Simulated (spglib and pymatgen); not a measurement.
Rb2VCl6: cubic, a = 9.9210 Å, b = 9.9210 Å, c = 9.9210 Å, α = 90.00°, β = 90.00°, γ = 90.00°.

Problem. Give the spacings of the planes (1 -1 1) and (012) and the angle between them.

Solution. d(1 -1 1) = 5.728 Å, d(012) = 4.437 Å, angle between normals 75.0°; both lie in the zone [-3 -2 1].

Problem. Compute d for (-2 2 3) and (223) and their interplanar angle.

Solution. d(-2 2 3) = 2.406 Å, d(223) = 2.406 Å, angle between normals 58.0°; both lie in the zone [0 3 -2].

Problem. Give the spacings of the planes (023) and (-2 1 2) and the angle between them.

Solution. d(023) = 2.752 Å, d(-2 1 2) = 3.307 Å, angle between normals 42.3°; both lie in the zone [1 -6 4].

Structure: Materials Project mp-1207222, relaxed with DFT. Analysis: spglib and pymatgen, 0.01 Å.
